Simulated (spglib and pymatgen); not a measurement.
**CsP7 structure problem**

Space group Pbcm (No. 57); a = 9.301 Å, b = 9.694 Å, c = 9.745 Å, α = β = γ = 90.00°

```tsv
atom	site	symmetry	x	y	z
Cs	4c	2..	0.2132	0.7500	0.0000
P	4d	..m	0.4362	0.1618	0.2500
P	8e	1	0.1662	0.3696	0.1358
P	4d	..m	0.2514	0.0308	0.2500
P	4d	..m	0.0875	0.1844	0.2500
P	8e	1	0.3923	0.3187	0.0909
```

Primitive lattice vectors (Å):
```
9.3006  0.0000  0.0000
0.0000  9.6935  0.0000
0.0000  0.0000  9.7451
```

### Question
Give the reciprocal lattice vectors (with 2π) and the volume of the Brillouin zone.

### Answer
rows in 1/Å:
```
0.6756  0.0000  0.0000
0.0000  0.6482  0.0000
0.0000  0.0000  0.6448
```

Zone volume 0.2823 Å⁻³.

### Question
Reduce the Γ-centred 5×5×5 Monkhorst–Pack mesh by symmetry and time reversal: how many points are left?

### Answer
27 of 125.

Coordinates from mp-1201790 of the Materials Project (computed, not measured). Analysis: spglib and pymatgen, 0.01 Å.
